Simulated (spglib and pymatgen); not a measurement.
Simulated powder pattern, Cu Kα, λ = 1.54184 Å (kinematic, ideal powder, no thermal factors, no anomalous dispersion; the 14 strongest lines at most, above 1 %, up to 2θ = 90°):

```json
[
 {"2θ (°)": "28.34", "I/Imax (%)": "14"},
 {"2θ (°)": "29.68", "I/Imax (%)": "14"},
 {"2θ (°)": "33.05", "I/Imax (%)": "70"},
 {"2θ (°)": "33.40", "I/Imax (%)": "100"},
 {"2θ (°)": "40.51", "I/Imax (%)": "73"},
 {"2θ (°)": "45.65", "I/Imax (%)": "23"},
 {"2θ (°)": "48.93", "I/Imax (%)": "22"},
 {"2θ (°)": "53.24", "I/Imax (%)": "35"},
 {"2θ (°)": "58.63", "I/Imax (%)": "24"},
 {"2θ (°)": "61.80", "I/Imax (%)": "15"},
 {"2θ (°)": "65.34", "I/Imax (%)": "18"},
 {"2θ (°)": "69.18", "I/Imax (%)": "23"},
 {"2θ (°)": "83.17", "I/Imax (%)": "9.6"},
 {"2θ (°)": "87.96", "I/Imax (%)": "14"}
]
```

Problem. To which candidate does the pattern belong?
(A) La(Ni2Sn)2, I4/mcm (No. 140), a = b = 7.7702 Å, c = 7.9264 Å, α = β = γ = 90.00°
(B) NiSn2Au, P-3m1 (No. 164), a = b = 4.1239 Å, c = 5.3125 Å, α = β = 90.00°, γ = 120.00°
(C) La(NiSn)2, P4/nmm, origin choice 1 (No. 129), a = b = 4.4535 Å, c = 10.2463 Å, α = β = γ = 90.00°
(D) La(NiSn)2, I4/mmm (No. 139), a = b = 4.4512 Å, c = 10.3643 Å, α = β = γ = 90.00°

Solution. C, La(NiSn)2, P4/nmm, origin choice 1 (No. 129), a = b = 4.4535 Å, c = 10.2463 Å, α = β = γ = 90.00°

Other candidates: La(Ni2Sn)2, DFT-relaxed, Materials Project mp-1104302; La(NiSn)2, DFT-relaxed, Materials Project mp-21080; NiSn2Au, DFT-relaxed, Materials Project mp-1206638.

Structure: Materials Project mp-1078717, relaxed with DFT. (spglib and pymatgen; tolerance 0.01 Å.)
